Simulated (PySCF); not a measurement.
Gas-phase reaction: 2 GaH + 2 GaCl2 + 3 H2 ⇌ 4 GaH2Cl

Energies from PySCF, thermal terms from the rigid-rotor harmonic-oscillator model, ideal gas at 1 bar. † marks an energy on the PBE0/def2-TZVP geometry and frequencies; other levels use their own. CCSD(T) freezes the core. 6-31G* has spherical d functions here. Open shells (unrestricted): GaCl2 (multiplicity 2); the rest are closed-shell singlets. B3LYP is the form with VWN-RPA correlation. Ga: all electrons, no relativistic terms. GaH, GaCl2, GaH2Cl: computed as isolated molecules; such fragments, hydroxides, amides, oligomers or adducts are transient or little studied in the gas. CCSD(T) isn't extrapolated to the basis-set limit.

```json
[
 {"level": "B3LYP/6-31G*", "ΔH°(298 K), kJ": "(withheld)"},
 {"level": "B3LYP/def2-TZVP†", "ΔH°(298 K), kJ": "(withheld)"},
 {"level": "CCSD(T)/def2-TZVPP†", "ΔH°(298 K), kJ": "-421"},
 {"level": "HF/def2-TZVP†", "ΔH°(298 K), kJ": "-347"},
 {"level": "M06-2X/def2-TZVP†", "ΔH°(298 K), kJ": "-355"},
 {"level": "PBE/def2-TZVP†", "ΔH°(298 K), kJ": "-359"},
 {"level": "PBE0/def2-TZVP", "ΔH°(298 K), kJ": "(withheld)"}
]
```

Fill in the missing entries.


- B3LYP/6-31G*, ΔH°(298 K), kJ: -314
- B3LYP/def2-TZVP†, ΔH°(298 K), kJ: -338
- PBE0/def2-TZVP, ΔH°(298 K), kJ: -400
